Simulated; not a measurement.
A user runs the unnamed code on Rh2CdO4 (I-4, 7 atoms in the cell) and asks whether the run is sound. The aim is a self-consistent single point with DFT, PBE, plane waves, default PAW files.

Cell that was meant: a = 5.3898 Å, b = 5.3898 Å, c = 5.3898 Å, α = 129.24°, β = 129.24°, γ = 74.62°.

Part of the input:

Input for the unnamed code:
```yaml
    - { symbol: O, position: [0.12000000, 0.13000000, 0.51000000] }
    - { symbol: O, position: [0.62000000, 0.61000000, 0.49000000] }
basis:
  ecutwfc: 170.0
kpoints:
  mp_grid: { grid: [8, 8, 8] }
hamiltonian:
```

The program printed (abridged):

```
   [... lines left out ...]
Symmetry: 4 space group operations
Space group: I-4 (ITA 82), of the structure as read, at distance tolerance 4.5e-5 Å
k-points: 78 of 512 (time reversal used)
Initial density: superposition of atomic densities (neutral atoms: chi_scale 0, normalization atom), corrected by the library's trained network
Initial wavefunctions: pseudopotential atomic-orbital guess
Eigensolver: davidson
Functional: x = pbe(κ = 0.804, μ = 0.2195149727645171), c = pbe(β = 0.06672455060314922)
SCF iter   1: F=—  HF=-23193.808457 eV  |F-HF|=—  |Δ(HF+E_count)|=         —  Δρ=3.26e-1  dr2=5.01e1  ethr=1.77e-3  ⟨swp⟩=5.8  Hψ=12195  notcnv=0
all-band conjugate gradients solve this SCF's bands
preconditioner: auto → LDOS
SCF iter   2: F=—  HF=-23174.279472 eV  |F-HF|=—  |Δ(HF+E_count)|=    1.95e1  Δρ=1.34e-1  dr2=1.05e1  ethr=1.77e-3  ⟨swp⟩=4.0  Hψ=11274  notcnv=0  defer=183
   [... lines left out ...]
SCF iter   8: F=—  HF=-23170.354778 eV  |F-HF|=—  |Δ(HF+E_count)|=   3.08e-4  Δρ=6.72e-5  dr2=5.48e-6  ethr=4.05e-8  ⟨swp⟩=2.4  Hψ=5228  notcnv=0  defer=184
SCF iter   9: F=—  HF=-23170.354777 eV  |F-HF|=—  |Δ(HF+E_count)|=   1.07e-6  Δρ=1.34e-5  dr2=1.29e-7  ethr=7.02e-9  ⟨swp⟩=2.7  Hψ=5106  notcnv=0  defer=184
SCF iter  10: F=-23170.354777 eV  HF=-23170.354777 eV  |F-HF|=3.46e-10  |Δ(HF+E_count)|=   3.20e-8  Δρ=2.35e-6  dr2=3.71e-9  ethr=1.28e-10  ⟨swp⟩=9.9  Hψ=12566  notcnv=0
SCF 1 converged in 10 iterations: F = -23170.354777 eV  dr2 = 3.71e-9
Free energy (F): -23170.354777 eV
Internal energy: -23170.321717 eV  (E = F + TS)
E sigma→0 (E₀):  -23170.338247 eV
Entropy (-TS):   -0.033060 eV (-4.723 meV/atom)
Fermi energy:    12.472284 eV
--- Forces (eV/Å), atoms counted from 1 ---
  atom   1  Rh    -0.00000000    -0.00000000     0.00000000
  atom   2  Rh    -0.00000000    -0.00000000     0.00000000
  atom   3  Cd    -0.00000000    -0.00000000     0.00000000
  atom   4  O      2.65708592     2.87550337     2.53027702
  atom   5  O     -2.65708592    -2.87550337     2.53027702
  atom   6  O      2.87550337    -2.65708592    -2.53027702
  atom   7  O     -2.87550337     2.65708592    -2.53027702
--- Stress (GPa, compression-positive) ---
       51.946233       0.000009       0.000000
       -0.000009      51.946233       0.000000
        0.000000       0.000000      39.088496
  P = ⅓ Tr σ = 47.6603 GPa (476.603 kbar)
  The stress holds the Pulay correction. Without it, at fixed plane waves, as pw.x and ABINIT print it: P = -855.2492 GPa
```

Is anything amiss in this input, and did it matter?

The run is not sound. The fault is a basis or grid far too coarse for these potentials. The error of an incomplete plane-wave basis or grid does not cancel at such settings. To fix it, restore the cutoff that the potentials need and check convergence. The run converged in 10 iterations without an error; against the sound input the free energy rises by 21.5 eV/atom, the pressure goes from 19.34 to 47.66 GPa and the largest force goes from 2.214 to 4.662 eV/Å. At a fixed set of plane waves, without the program's Pulay estimate, the pressure is -855.25 GPa against 18.74 GPa.

An input that runs soundly differs in these lines (not the only fix; some lines may just follow from the change or write a value another way):
```diff
-  ecutwfc: 170.0
+  ecutwfc: 420.0
```

With that input, the run converged in 7 iterations: free energy E − TS (on the zero of these files) -23320.8785 eV; Fermi level (on the code's own zero) 11.96 eV; pressure 19.34 GPa; largest force (vector length) 2.214 eV/Å (DFT, PBE, plane waves, default PAW files).

On the sound input: the starting cell was generated: these elements placed on a structure prototype, without a prior relaxation; it need not be a known phase or ordering of this composition. Spin polarisation is off. With a pressure of about 19 GPa the cell is away from its equilibrium volume at this level. Forces in this geometry exceed 1 eV/Å. The unnamed code's pressure includes its estimate of the finite-basis (Pulay) stress. Without the estimate this run gives 18.74 GPa.
